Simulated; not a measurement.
# A series of runs on AlP (F-43m, 2 atoms in the cell)

```xyz
2
Lattice="0.0000 2.7365 2.7365 2.7365 0.0000 2.7365 2.7365 2.7365 0.0000" Properties=species:S:1:pos:R:3 pbc="T T T"
Al     0.0000     0.0000     0.0000
P      4.1047     4.1047     4.1047
```

Base run A: r2SCAN, default PAW files made with PBE, self-consistent single point.

Its settings: kpoints.mp_grid.grid = 7 7 7; hamiltonian.xc = r2scan; hamiltonian.pseudopotentials = {kind: paw} (the program's default PAW files); scf.occupations.method = gaussian; scf.occupations.width = 0.01 eV.

The starting cell comes from a database of computed structures (which also holds hypothetical and non-ambient phases and stackings), without a prior relaxation at this level. The program's pressure includes its estimate of the finite-basis (Pulay) stress.

ΔF is the free energy per atom less that of run A. 

```tsv
run	scf.mixing.algorithm, scf.mixing.beta	ΔF (meV/atom)	pressure (GPa)	gap on the mesh (eV)	iterations
A	default (the program chose MSR1), default	0.00	0.29	2.054	6
B	anderson, 0.02	0.00	0.29	2.054	10
C	anderson, 0.05	0.00	0.29	2.054	10
D	anderson, 0.1	0.00	0.29	2.053	9
E	anderson, 0.2	0.00	0.29	2.054	8
F	anderson, 0.3	0.00	0.29	2.054	7
G	anderson, 0.5	0.00	0.29	2.054	6
H	anderson, 0.7	0.00	0.29	2.053	5
I	anderson, 0.9	0.00	0.29	2.054	5
J	anderson, 1	0.00	0.29	2.054	5
```

Runs B, C, D, E, F, G, H, I, J ended on the same solution as A (within 1 meV/atom). The fewest iterations to that state were 5 (H, I, J); the most were 10.

Keys are those of the program.
